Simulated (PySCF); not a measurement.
BClH₄O₂SSi, SMILES B(O)(O)S[SiH2]Cl. Geometry: B3LYP-D3(BJ)/def2-SVP. This is a generated structure with no PubChem entry under its InChIKey; it may be hypothetical. One conformer was computed; it need not be the lowest.

Computed equilibrium geometry at B3LYP-D3(BJ)/def2-SVP (PySCF confirms it by a frequency run) as bond lengths and angles (one conformer of several):
Atoms: Si1 Cl2 S3 B4 O5 O6 H7 H8 H9 H10. Bonded distances (Å): Si1–Cl2 2.078, Si1–S3 2.150, Si1–H7 1.480, Si1–H8 1.484, S3–B4 1.850, B4–O5 1.360, B4–O6 1.356, O5–H9 0.964, O6–H10 0.967. Bond angles (°): Cl2–Si1–S3 112.1, Cl2–Si1–H7 108.4, Cl2–Si1–H8 108.0, S3–Si1–H7 112.1, S3–Si1–H8 104.8, H7–Si1–H8 111.4, Si1–S3–B4 100.1, S3–B4–O5 120.9, S3–B4–O6 118.9, O5–B4–O6 120.2, B4–O5–H9 114.7, B4–O6–H10 112.8.
